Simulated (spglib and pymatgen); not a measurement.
**Ba(SmSe2)2 in Pnma**

Space group Pnma (No. 62); a = 12.9116 Å, b = 4.2878 Å, c = 15.4097 Å, α = 90.00°, β = 90.00°, γ = 90.00°

```json
[
 {"atom": "Ba", "site": "4c", "symmetry": ".m.", "x": "0.2424", "y": "0.7500", "z": "0.3373"},
 {"atom": "Sm", "site": "4c", "symmetry": ".m.", "x": "0.0689", "y": "0.7500", "z": "0.1083"},
 {"atom": "Sm", "site": "4c", "symmetry": ".m.", "x": "0.4212", "y": "0.2500", "z": "0.1012"},
 {"atom": "Se", "site": "4c", "symmetry": ".m.", "x": "0.2077", "y": "0.2500", "z": "0.1690"},
 {"atom": "Se", "site": "4c", "symmetry": ".m.", "x": "0.1287", "y": "0.2500", "z": "0.4757"},
 {"atom": "Se", "site": "4c", "symmetry": ".m.", "x": "0.0226", "y": "0.2500", "z": "0.7173"},
 {"atom": "Se", "site": "4c", "symmetry": ".m.", "x": "0.4169", "y": "0.2500", "z": "0.4212"}
]
```

Q: Generate every atomic position in the conventional cell.

A: 28 atoms, in fractional coordinates:

```csv
atom,x,y,z
Ba,0.2424,0.7500,0.3373
Ba,0.2576,0.2500,0.8373
Ba,0.7424,0.7500,0.1627
Ba,0.7576,0.2500,0.6627
Sm,0.0689,0.7500,0.1083
Sm,0.4311,0.2500,0.6083
Sm,0.5689,0.7500,0.3917
Sm,0.9311,0.2500,0.8917
Sm,0.0788,0.7500,0.6012
Sm,0.4212,0.2500,0.1012
Sm,0.5788,0.7500,0.8988
Sm,0.9212,0.2500,0.3988
Se,0.2077,0.2500,0.1690
Se,0.2923,0.7500,0.6690
Se,0.7077,0.2500,0.3310
Se,0.7923,0.7500,0.8310
Se,0.1287,0.2500,0.4757
Se,0.3713,0.7500,0.9757
Se,0.6287,0.2500,0.0243
Se,0.8713,0.7500,0.5243
Se,0.0226,0.2500,0.7173
Se,0.4774,0.7500,0.2173
Se,0.5226,0.2500,0.7827
Se,0.9774,0.7500,0.2827
Se,0.0831,0.7500,0.9212
Se,0.4169,0.2500,0.4212
Se,0.5831,0.7500,0.5788
Se,0.9169,0.2500,0.0788
```

Structure: Materials Project mp-1193757, relaxed with DFT. Worked out with spglib and pymatgen to 0.01 Å.
